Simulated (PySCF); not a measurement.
Gas-phase reaction: 2 SiHCl + 2 Cl ⇌ SiCl3 + SiH2Cl

Method: PySCF energies plus ideal-gas RRHO corrections (1 bar). † marks an energy on the PBE0/def2-TZVP geometry and frequencies; other levels use their own. MP2 and CCSD(T) freeze the core. 6-31G* has spherical d functions here. Open shells (unrestricted): Cl (multiplicity 2, electronic degeneracy 6), SiCl3 (multiplicity 2), SiH2Cl (multiplicity 2); the rest are closed-shell singlets. Spin-orbit splitting is ignored; it lowers the true energy and changes the entropy of Cl. B3LYP is the form with VWN-RPA correlation. SiHCl, SiH2Cl: computed as isolated molecules; such fragments, hydroxides, amides, oligomers or adducts are transient or little studied in the gas. MP2 isn't extrapolated to the basis-set limit; its ΔH°(298 K) is -639.5 kJ in def2-SVP and -697.8 kJ in def2-TZVPP. CCSD(T) isn't extrapolated to the basis-set limit; its ΔH°(298 K) is -577.2 kJ in def2-SVP and -629.1 kJ in def2-TZVPP. The harmonic model lacks anharmonicity and excited electronic states, which grow with temperature; levels with a mode under 35 cm⁻¹ are left out.

| level | ΔE electronic, kJ | ΔH°(298 K), kJ | ΔS°(298 K), J/K | ΔG°(1800 K), kJ |
|---|---|---|---|---|
| B3LYP/6-31G* | -606 | -596 | -256 | -139 |
| CCSD(T)/def2-SVP† | -587 | -577 | -257 | -118 |
| CCSD(T)/def2-TZVPP† | -639 | -629 | -257 | -170 |
| MP2/def2-SVP† | -649 | -640 | -257 | -180 |
| PBE0/def2-SVP† | -681 | -671 | -257 | -212 |
| PBE0/def2-TZVP | -699 | -689 | -257 | -230 |
ΔH° is lowest at PBE0/def2-TZVP and highest at CCSD(T)/def2-SVP†. No reference value is set beside these.
